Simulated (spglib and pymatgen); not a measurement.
Simulated powder pattern, Cu Kα1, λ = 1.54056 Å (kinematic, ideal powder, no thermal factors, no anomalous dispersion; the 14 strongest lines at most, above 1 %, up to 2θ = 90°):

```csv
2θ (°),I/Imax (%)
22.89,21
25.85,77
33.29,100
36.11,14
40.20,95
43.18,45
48.41,14
53.15,26
55.13,24
60.46,16
67.19,16
68.68,23
73.06,16
75.12,17
```

To which candidate does the pattern belong?
A) SrCdPt, Pnma (No. 62), a = 7.5515 Å, b = 4.4845 Å, c = 8.6426 Å, α = β = γ = 90.00°
B) Sr4As2O, I4/mmm (No. 139), a = b = 4.8578 Å, c = 16.3489 Å, α = β = γ = 90.00°
C) Sr(CdSb)2, P-3m1 (No. 164), a = b = 4.7528 Å, c = 7.8931 Å, α = β = 90.00°, γ = 120.00°
D) Sr(CdAs)2, P-3m1 (No. 164), a = b = 4.4830 Å, c = 7.4563 Å, α = β = 90.00°, γ = 120.00°

D, Sr(CdAs)2, P-3m1 (No. 164), a = b = 4.4830 Å, c = 7.4563 Å, α = β = 90.00°, γ = 120.00°

Other candidates: Sr4As2O, DFT-relaxed, Materials Project mp-8299; Sr(CdSb)2, DFT-relaxed, Materials Project mp-7432; SrCdPt, DFT-relaxed, Materials Project mp-1102073.

The structure is the DFT-relaxed one (GGA, GGA+U or r2SCAN) of Materials Project entry mp-7771. Worked out with spglib and pymatgen to 0.01 Å.
